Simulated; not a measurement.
# 2H-TaOSe monolayer in a perpendicular field, part 3 of 4

What dipole does a perpendicular field induce in the 2H-TaOSe monolayer? A positive field points along +c.

Plane-wave DFT, PBE-D3(BJ), built-in PAW.

So far. Step 7 (Single point, field -0.2 V/Å): The dipole is -0.0645 e·Å, -0.0438 e·Å from its value without field. Step 8 (Atoms held, field 0.35 V/Å): The dipole is 0.0561 e·Å, 0.0768 e·Å from its value without field.

## (9) Response, atoms held

This step: plane-wave DFT, PBE-D3(BJ), built-in PAW; response to a field along the normal, atoms held.

The dipoles give the slope, and the difference of two potentials shows where the field is screened.

Numbers from this step:

```yaml
equivalent_conductor_thickness_p_eps_0ae: 4.489 Å
distance_between_the_outer_atoms: 2.843 Å
```

The dipole of the cell by applied field:

```
applied field (V/Å)  dipole of the cell (e·Å)
             -0.200                   -0.0645
             -0.100                   -0.0426
              0.000                   -0.0207
              0.100                   0.00121
              0.200                    0.0231
              0.350                    0.0561
```

The total moment by applied field:

| applied field (V/Å) | total moment (μB) |
| --- | --- |
| -0.200 | 0.631 |
| -0.100 | 0.631 |
| 0.000 | 0.630 |
| 0.100 | 0.630 |
| 0.200 | 0.629 |
| 0.350 | 0.629 |

Local field over the applied field, running mean. From the potentials at -0.1 and 0.1 V/Å; running mean over 2.5 Å. Table of local field over applied field by z:

| z (Å) | local field over applied field |
| --- | --- |
| 4.05 | 1.000 |
| 4.49 | 0.999 |
| 4.92 | 0.997 |
| 5.36 | 0.991 |
| 5.79 | 0.978 |
| 6.22 | 0.945 |
| 6.66 | 0.877 |
| 7.09 | 0.763 |
| 7.53 | 0.618 |
| 7.96 | 0.462 |
| 8.40 | 0.303 |
| 8.83 | 0.166 |
| 9.26 | 0.0862 |
| 9.70 | 0.0553 |
| 10.13 | 0.0446 |
| 10.71 | 0.0783 |
| 11.15 | 0.147 |
| 11.58 | 0.247 |
| 12.01 | 0.372 |
| 12.45 | 0.522 |
| 12.88 | 0.674 |
| 13.32 | 0.805 |
| 13.75 | 0.906 |
| 14.18 | 0.963 |
| 14.62 | 0.986 |
| 15.05 | 0.995 |
| 15.49 | 0.999 |
| 15.92 | 1.000 |
| 16.36 | 1.000 |
| 16.79 | 1.000 |

Electrons, planar mean, per unit field. Induced electron density against z:

z (Å), induced electron density (e/Å³ per V/Å) and a bar from the least value:
```
     4.05    0.00000 ###############
     4.34    0.00000 ###############
     4.78    0.00001 ###############
     5.07    0.00002 ###############
     5.50    0.00005 ###############
     5.79    0.00010 ###############
     6.08    0.00019 ################
     6.51    0.00048 #################
     6.80    0.00085 ##################
     7.09    0.00145 #####################
     7.53    0.00281 ###########################
     7.82    0.00360 ##############################
     8.25    0.00282 ###########################
     8.54    0.00139 #####################
     8.83    0.00097 ###################
     9.26    0.00111 ####################
     9.55    0.00058 #################
     9.84   -0.00088 ###########
    10.28   -0.00136 #########
    10.57    0.00006 ###############
    11.00    0.00064 ##################
    11.29   -0.00061 ############
    11.58   -0.00222 ######
    12.01   -0.00166 ########
    12.30   -0.00330 #
    12.59   -0.00354 
    13.03   -0.00201 ######
    13.32   -0.00115 ##########
    13.75   -0.00044 #############
    14.04   -0.00022 ##############
    14.33   -0.00011 ##############
    14.76   -0.00004 ###############
    15.05   -0.00002 ###############
    15.34   -0.00001 ###############
    15.78    0.00000 ###############
    16.07    0.00000 ###############
    16.50    0.00000 ###############
    16.79    0.00000 ###############
```

By hand: between -0.1 and 0.1 V/Å the dipole changes by 0.04381 e·Å, a slope of 0.2190 e·Å²/V. A perfect conductor of thickness t has p = ε₀AEt, so t = 180.95 × 0.2190 / 8.830 = 4.49 Å (e/ε₀ = 180.95 V·Å, A in Å²).

The induced dipole is that of a conductor 4.49 Å thick.

## (10) Field on, atoms free, field 0.1 V/Å

This step: plane-wave DFT, PBE-D3(BJ), built-in PAW.

Now the atoms may follow the field. A weak field makes forces of meV/Å to tens of meV/Å, so the force tolerance is set well below the usual one.

input.yaml

```yaml
crystal:
  lattice:
    - [3.1931525728, 0.0, 0.0]
    - [-1.5965762864, 2.7653512462, 0.0]
    - [0.0, 0.0, 20.8430372539]
  atoms:
    - { symbol: Se, position: [0.3333333333, 0.6666666667, 0.4317988732], spin: 0.02 }
    - { symbol: Ta, position: [0.0, 0.0, 0.5187917447], spin: 0.18 }
    - { symbol: O, position: [0.3333333333, 0.6666666667, 0.5682011268], spin: 0.07 }
magnetization:
  spin_polarized: true
kpoints:
  mp_grid: { grid: [12, 12, 1] }
hamiltonian:
  xc: pbe
  dispersion: d3bj
scf:
  occupations: { method: fermi_dirac, width: 0.05 }
  convergence: { dr2_threshold: 1.0e-10 }
efield:
  axis: 3
  dipole_correction: true
  ramp_position: 0.9218
  ramp_width: 0.131
  amplitude: 0.1
relax:
  f_tol: 0.001
  max_steps: 60
output:
  write_potential: true
  write_density: true
  volumetric_format: npy
```

Launch:

```
dft run input.yaml --threads 4 --pin off --max-ram 6144MiB --backend cpu --events-out ev --progress --plain --runs-dir out
```

Numbers of over 12 decimals in the logs are rounded to 6 here.

The program printed:

```text
[...]
Crystal: 3 atoms, lattice volume = 184.048 Å³
Basis set: ecut = 420 eV, 3645 PW (Γ), exchange–correlation on 48×48×288 points (8 copies of the dense FFT grid, shifted against one another)
Bands: 22, of which v1, the nominal top of the filled ones, is band 18 counted from 1 (17 counted from 0)
Symmetry: 6 space group operations
k-points: 19 of 144 (time reversal used)
[...]
Starting moments: Σ|m| = 0.27 μB on 3 of 3 sites
[...]
SCF iter   1: F=—  HF=-15968.189038 eV  |F-HF|=—  |Δ(HF+E_count)|=         —  Δρ=1.72e-2 (↑1.66e-2 ↓1.72e-2)  dr2=2.68e0  dr2_m=1.86e-3  M=0.238 μB ∫|m|=0.239 μB  β_m=1.00  ethr=3.10e-3  p=0.024 e·Å  D=2.38e-2 V/Å  ΔV_dip=-0.50 eV  dr2_dipole=2.28e-2  V_vac-E_F(+/−)=6.34/5.09 eV  ⟨swp⟩=9.3  Hψ=4667  notcnv=0
[...]
SCF iter  19: F=-15971.376416 eV  HF=-15971.376416 eV  |F-HF|=5.86e-10  |Δ(HF+E_count)|=   1.72e-9  Δρ=6.03e-8 (↑4.79e-8 ↓6.03e-8)  dr2=7.09e-12  dr2_m=1.16e-12  M=0.610 μB ∫|m|=0.618 μB  ethr=1.00e-12  p=0.001 e·Å  D=1.26e-3 V/Å  ΔV_dip=-0.03 eV  dr2_dipole=1.44e-14  V_vac-E_F(+/−)=6.02/4.31 eV  ⟨swp⟩=5.9  Hψ=4110  notcnv=0
SCF 1 converged in 19 iterations: F = -15971.376416 eV  dr2 = 7.09e-12
[...]
relax step   1: F+E_penalty+E_count = -15971.37641552 eV  Δ(F+E_penalty+E_count) = +0.000e0 eV  max|allowed force component| = 3.691e-2 eV/Å  Δτ_max = 0.0000 Å  (19 SCF iters, accepted)
[...]
SCF iter  11: F=-15971.376452 eV  HF=-15971.376452 eV  |F-HF|=1.71e-9  |Δ(HF+E_count)|=   3.56e-9  Δρ=9.22e-8 (↑8.79e-8 ↓9.22e-8)  dr2=1.69e-11  dr2_m=5.95e-12  M=0.608 μB ∫|m|=0.616 μB  ethr=1.00e-12  p=0.002 e·Å  D=2.19e-3 V/Å  ΔV_dip=-0.05 eV  dr2_dipole=1.49e-14  V_vac-E_F(+/−)=6.01/4.31 eV  ⟨swp⟩=7.4  Hψ=4090  notcnv=0
SCF 2 converged in 11 iterations: F = -15971.376452 eV  dr2 = 1.69e-11
relax step   2: F+E_penalty+E_count = -15971.37645167 eV  Δ(F+E_penalty+E_count) = -3.615e-5 eV  max|allowed force component| = 8.464e-3 eV/Å  Δτ_max = 0.0016 Å  (11 SCF iters, accepted)
SCF iter   1: F=—  HF=-15971.376472 eV  |F-HF|=—  |Δ(HF+E_count)|=         —  Δρ=1.10e-5 (↑1.04e-5 ↓1.10e-5)  dr2=2.09e-6  dr2_m=2.21e-8  M=0.609 μB ∫|m|=0.617 μB  β_m=1.00  ethr=6.63e-8  p=0.002 e·Å  D=2.19e-3 V/Å  ΔV_dip=-0.05 eV  dr2_dipole=4.83e-7  V_vac-E_F(+/−)=6.01/4.31 eV  ⟨swp⟩=2.0  Hψ=1653  notcnv=0
[...]
SCF iter   8: F=-15971.376454 eV  HF=-15971.376454 eV  |F-HF|=1.24e-9  |Δ(HF+E_count)|=   1.20e-8  Δρ=1.13e-7 (↑1.03e-7 ↓1.13e-7)  dr2=4.77e-11  dr2_m=8.09e-12  M=0.609 μB ∫|m|=0.617 μB  ethr=1.00e-12  p=0.002 e·Å  D=2.01e-3 V/Å  ΔV_dip=-0.04 eV  dr2_dipole=1.00e-12  V_vac-E_F(+/−)=6.01/4.31 eV  ⟨swp⟩=5.9  Hψ=4713  notcnv=0
SCF 3 converged in 8 iterations: F = -15971.376454 eV  dr2 = 4.77e-11
relax step   3: F+E_penalty+E_count = -15971.37645388 eV  Δ(F+E_penalty+E_count) = -2.212e-6 eV  max|allowed force component| = 5.766e-4 eV/Å  Δτ_max = 0.0003 Å  (8 SCF iters, accepted)
[...]
the band table was solved once a step of the walk had ended and its energy, with any forces and stress, was formed, with the checks that follow a solve (4831 applications of the Hamiltonian). They found nothing against the state; the energy, forces and stress were not computed again (output.eigenvalues in the input reference)
[...]
SCF converged after 8 iterations
Stability not checked: this state was not tested for a lower state beside it, because the mixer in use, unlike msr1, does not test its closes by its own steps (another_mixer; see scf.mixing.algorithm and scf.lower_state_search)
Magnetization: 0.6089 μB (17.8045 up, 17.1955 down)
Absolute magnetization: 0.6168 μB (∫|ρ↑−ρ↓|, with the PAW one-centre terms)
[...]
Per-site moments (μB) at R_I (Å): [(0.016379, 1.066809), (0.183859, 0.870633), (0.069131, 0.870633)]
Free energy (F): -15971.376454 eV
[...]
Internal energy: -15971.360857 eV  (E = F + TS)
E sigma→0 (E₀):  -15971.368656 eV
Entropy (-TS):   -0.015596 eV (-5.199 meV/atom)
Fermi energy:    -0.475891 eV
Dipole field:    D = 0.002008 V/Å  (p = 0.002043 e·Å, saw-weighted, corrected)
Work function:   not extracted (applied field tilts the vacuum); planar V_es + V_field profile in the machine report
[...]
--- Forces (eV/Å), atoms counted from 1 ---
  atom   1  Se     0.00000000     0.00000000     0.00057724
  atom   2  Ta     0.00000000     0.00000000    -0.00045698
  atom   3  O      0.00000000     0.00000000    -0.00011826
  max |Σ_I F_I| component: 2.00e-6 eV/Å
--- Band table (eV; the first three rows and the last of 38) ---
  k-point 0 ↑: bands = [... 14 lower, -3.6356, -1.2538, -1.2538, 0.4171, 2.6786, 2.9796, 2.9796, 3.0137]
  k-point 1 ↑: bands = [... 14 lower, -3.5371, -1.6620, -1.3538, 0.3670, 2.4855, 2.6714, 2.8486, 3.2638]
  k-point 2 ↑: bands = [... 14 lower, -3.3858, -2.5445, -1.5627, -0.0628, 2.1628, 2.6986, 2.7701, 3.7216]
  k-point 18 ↓: bands = [... 14 lower, -5.0098, -4.3407, -2.6640, -0.3050, 1.9489, 3.2277, 4.4516, 4.5963]
--- Relaxed structure (3 steps of the walk, 3 accepted, 0 SCFs on fresh bases) ---
  F+E_penalty+E_count = -15971.37645388 eV   max|allowed force component| = 5.766e-4 eV/Å
  atoms:
    - { symbol: Se, position: [0.333333, 0.666667, 0.431816] }
    - { symbol: Ta, position: [0, -3.699501958011618e-17, 0.518836] }
    - { symbol: O, position: [0.333333, 0.666667, 0.568139] }
```

Run time: 10 s. Hardware: 4 threads of Intel Xeon Platinum 8375C at 2.90GHz (Ice Lake), shared host; peak memory 0.64 GiB; 39 s of CPU time.

No atom moved by 0.005 Å in the relaxation.

Numbers from this step:

```
energy at zero smearing : -15971.3687 eV
total moment            : 0.6089 μB
site moments            : 0.01638, 0.1839, 0.06913 μB
dipole along the normal : 0.002043 e·Å
```

The relaxation took 3 steps and lowered the energy by 3.8e-5 eV; the largest force on the free atoms ends at 5.8e-4 eV/Å.

The dipole is 0.00204 e·Å, 0.0227 e·Å from its value without field.

## (11) Field on, atoms free, field -0.1 V/Å

The opposite sign, again from the field-free geometry; the difference of the two cancels what relaxes without a field.

Edit input.yaml of step 10 so:

```diff
@@ -24,3 +24,3 @@
   ramp_width: 0.131
-  amplitude: 0.1
+  amplitude: -0.1
 relax:
```

The program printed:

```text
[...]
Crystal: 3 atoms, lattice volume = 184.048 Å³
Basis set: ecut = 420 eV, 3645 PW (Γ), exchange–correlation on 48×48×288 points (8 copies of the dense FFT grid, shifted against one another)
Bands: 22, of which v1, the nominal top of the filled ones, is band 18 counted from 1 (17 counted from 0)
Symmetry: 6 space group operations
[...]
--- Relaxed structure (4 steps of the walk, 4 accepted, 0 SCFs on fresh bases) ---
  F+E_penalty+E_count = -15971.38058062 eV   max|allowed force component| = 3.954e-4 eV/Å
  atoms:
    - { symbol: Se, position: [0.333333, 0.666667, 0.431773] }
    - { symbol: Ta, position: [0, -3.701860877742124e-17, 0.518752] }
    - { symbol: O, position: [0.333333, 0.666667, 0.568267] }
[key lines of the parts left out:]
SCF converged after 7 iterations
Magnetization: 0.6136 μB (17.8068 up, 17.1932 down)
Free energy (F): -15971.380581 eV
Fermi energy:    -0.490907 eV
Dipole field:    D = -0.042571 V/Å  (p = -0.043300 e·Å, saw-weighted, corrected)
```

Elapsed: 12 s, on 4 threads; peak memory 0.64 GiB; 47 s of CPU time.

Hardly anything moved in the relaxation; the energy changed by under 0.2 meV an atom.

This step gave:

```yaml
energy_at_zero_smearing: -15971.3729 eV
total_moment: 0.6136 μB
site_moments: 0.01654, 0.1861, 0.06899 μB
dipole_along_the_normal: -0.04330 e·Å
```

The relaxation took 4 steps and lowered the energy by 3.8e-5 eV; the largest force on the free atoms ends at 4.0e-4 eV/Å.

The dipole is -0.0433 e·Å, -0.0226 e·Å from its value without field.

## (12) Response, atoms relaxed

This step: plane-wave DFT, PBE-D3(BJ), built-in PAW; response to a field along the normal, atoms relaxed.

The same analysis on the two relaxed runs holds the ionic part too; their mesh is coarser, so small differences from the held value can come from that.

This step gave:

| Quantity | Value |
| --- | --- |
| equivalent conductor thickness p/(ε₀AE) | 4.646 Å |
| distance between the outer atoms | 2.845 Å |

The dipole of the cell by applied field:

```
applied field (V/Å)  dipole of the cell (e·Å)
            -0.1000                   -0.0433
             0.1000                   0.00204
```

The total moment by applied field:

```
applied field (V/Å)  total moment (μB)
            -0.1000              0.614
             0.1000              0.609
```

Local field over the applied field, running mean. From the potentials at -0.1 and 0.1 V/Å; running mean over 2.5 Å. The local field over applied field by z:

| z (Å) | local field over applied field |
| --- | --- |
| 4.05 | 1.000 |
| 4.49 | 0.999 |
| 4.92 | 0.997 |
| 5.36 | 0.992 |
| 5.79 | 0.978 |
| 6.22 | 0.948 |
| 6.66 | 0.889 |
| 7.09 | 0.781 |
| 7.53 | 0.619 |
| 7.96 | 0.463 |
| 8.40 | 0.312 |
| 8.83 | 0.218 |
| 9.26 | 0.122 |
| 9.70 | -0.00873 |
| 10.13 | -0.118 |
| 10.71 | 0.0283 |
| 11.15 | 0.117 |
| 11.58 | 0.124 |
| 12.01 | 0.311 |
| 12.45 | 0.594 |
| 12.88 | 0.746 |
| 13.32 | 0.764 |
| 13.75 | 0.858 |
| 14.18 | 0.957 |
| 14.62 | 0.986 |
| 15.05 | 0.995 |
| 15.49 | 0.999 |
| 15.92 | 1.000 |
| 16.36 | 1.000 |
| 16.79 | 1.000 |

Electrons, planar mean, per unit field. Induced electron density against z:

```csv
z (Å),induced electron density (e/Å³ per V/Å)
4.5,4.3e-6
5.0,1.5e-5
5.5,4.9e-5
6.0,1.6e-4
6.5,4.5e-4
7.0,0.00115
7.5,0.00230
8.0,0.00199
8.5,-0.00851
9.0,-3.2e-4
9.5,0.00897
10.0,-0.00712
10.5,-0.00786
11.0,0.00925
11.5,0.0259
12.0,-0.0102
12.5,-0.0118
13.0,-0.00312
13.5,-8.9e-4
14.0,-2.6e-4
14.5,-7.2e-5
15.0,-1.9e-5
15.5,-5.3e-6
16.0,-1.3e-6
```

The induced dipole is that of a conductor 4.65 Å thick.

(Continued in part 4 of 4.)

[Logs are printed without paths, hosts, clocks, repeated set-up lines and the standing remarks that a program may print on its own settings, such as how far it seeks lower states.]

[Hosts, paths, dates, database ids (printed as entryN), source tags and the programs' standing remarks are cut or masked in the printed files.]

[Maps of the electrostatic potential energy from the program leave out the sawtooth potential of an applied field or a dipole correction, so their vacuum need not be flat; planar profiles and work functions include it.]
